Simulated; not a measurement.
One start relaxed at several levels (unnamed code in def2-TZVP; the program runs unrestricted): [C4H5Si]+, multiplicity 3.

```xyz
10

C      0.4668    -0.9090    -0.5587
C     -0.6589    -1.4189    -0.2681
C     -1.0872    -0.0121    -0.2450
C     -0.3417     1.0097     0.2809
Si     1.4867     0.4610     0.3973
H     -1.2945    -2.2735    -0.2724
H     -2.0782     0.1568    -0.7216
H     -0.7428     1.9980     0.2527
H      2.3316     1.1839    -0.4829
H      1.9183    -0.1958     1.6178
```
Charge +1, spin multiplicity 3.

Bonds are judged by distance (1.2 times the sum of covalent radii, 1.32 for bridging hydrogen, 1.5 where pieces are held stiffly; atoms across a flat four-ring of two O, N, S or halogen bridges, and doubly bridged s-block atoms, are not joined).

The multiplicity alone is fixed; the levels may sit in different spatial states.

```csv
level,first stationary point,lowering from it (kcal/mol),final structure,point group,C–C bonds (Å),C–Si bonds (Å),C–H bonds (Å),lowest mode (cm⁻¹),"rough cost (core-s, shared machine)"
PBE,minimum,0.0,same bonds,Cs,1.383 to 1.432,1.892 to 1.914,1.094 to 1.095,185,300
r2SCAN,minimum,0.0,same bonds,Cs,1.379 to 1.423,1.883 to 1.904,1.086 to 1.087,188,400
B3LYP (VWN5),minimum,0.0,same bonds,Cs,1.375 to 1.427,1.892 to 1.912,1.085 to 1.086,207,400
PBE0,minimum,0.0,same bonds,Cs,1.374 to 1.421,1.883 to 1.904,1.086 to 1.087,198,500
```

PBE: At this level the state lies 12.4 kcal/mol above the end found at multiplicity 1.
PBE: At the end point <S²> = 2.01.
r2SCAN: At this level the state lies 6.27 kcal/mol above the end found at multiplicity 1.
r2SCAN, PBE0: At the end point <S²> = 2.03.
B3LYP (VWN5): At this level the state lies 9.13 kcal/mol above the end found at multiplicity 1.
B3LYP (VWN5): At the end point <S²> = 2.02.
PBE0: At this level the state lies 8.25 kcal/mol above the end found at multiplicity 1.
